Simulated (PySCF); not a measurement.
Gas-phase reaction: 2 H3SiSiCl3 + H + Si2H5 ⇌ 6 SiH2Cl

Method: PySCF energies plus ideal-gas RRHO corrections (1 bar). † marks an energy on the PBE0/def2-TZVP geometry and frequencies; other levels use their own. 6-31G* has spherical d functions here. Open shells (unrestricted): H (multiplicity 2), Si2H5 (multiplicity 2), SiH2Cl (multiplicity 2); the rest are closed-shell singlets. B3LYP is the form with VWN-RPA correlation. H3SiSiCl3, Si2H5, SiH2Cl: computed as isolated molecules; such fragments, hydroxides, amides, oligomers or adducts are transient or little studied in the gas. The harmonic model lacks anharmonicity and excited electronic states, which grow with temperature; levels with a mode under 35 cm⁻¹ are left out. Internal rotation in H3SiSiCl3, Si2H5 is treated as a harmonic vibration of one conformer, which makes the entropy rough.

| level | ΔE electronic, kJ | ΔH°(298 K), kJ | ΔS°(298 K), J/K | ΔG°(1400 K), kJ |
|---|---|---|---|---|
| B3LYP/6-31G* | 544 | 536 | 418 | 2 |
| BLYP/def2-TZVP† | 504 | 497 | 413 | -29 |
| PBE/def2-SVP | 602 | 593 | 411 | 70 |
| PBE0/def2-SVP† | 608 | 601 | 413 | 76 |
| r2SCAN/def2-TZVP† | 571 | 564 | 413 | 38 |
ΔH° is lowest at BLYP/def2-TZVP† and highest at PBE0/def2-SVP†. No reference value is set beside these.
